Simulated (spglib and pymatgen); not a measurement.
**KPH$_{2}$O$_{4}$: one structure**

Space group P2₁/c (No. 14); a = 6.201 Å, b = 4.560 Å, c = 14.486 Å, α = γ = 90.00°, β = 92.03°

```csv
atom,site,symmetry,x,y,z
K,4e,1,0.2330,0.4883,0.3658
H,2c,-1,0.0000,0.0000,0.5000
H,4e,1,0.2607,0.9940,0.1840
H,2d,-1,0.5000,0.0000,0.5000
P,4e,1,0.2609,0.4627,0.1246
O,4e,1,0.3359,0.2012,0.1903
O,4e,1,0.0956,0.3327,0.0519
O,4e,1,0.1634,0.7053,0.1831
O,4e,1,0.5338,0.0779,0.4225
```

Primitive lattice vectors (Å):
```
 6.2009   0.0000   0.0000
 0.0000   4.5595   0.0000
-0.5136   0.0000  14.4768
```

Give the reciprocal lattice vectors (with 2π) and the volume of the Brillouin zone.

rows in 1/Å:
```
1.0133  0.0000  0.0359
0.0000  1.3780  0.0000
0.0000  0.0000  0.4340
```

Zone volume 0.6060 Å⁻³.

Reduce the Γ-centred 4×6×2 Monkhorst–Pack mesh by symmetry and time reversal: how many points are left?

24 of 48.

Coordinates from mp-24262 of the Materials Project (computed, not measured). (spglib and pymatgen; tolerance 0.01 Å.)
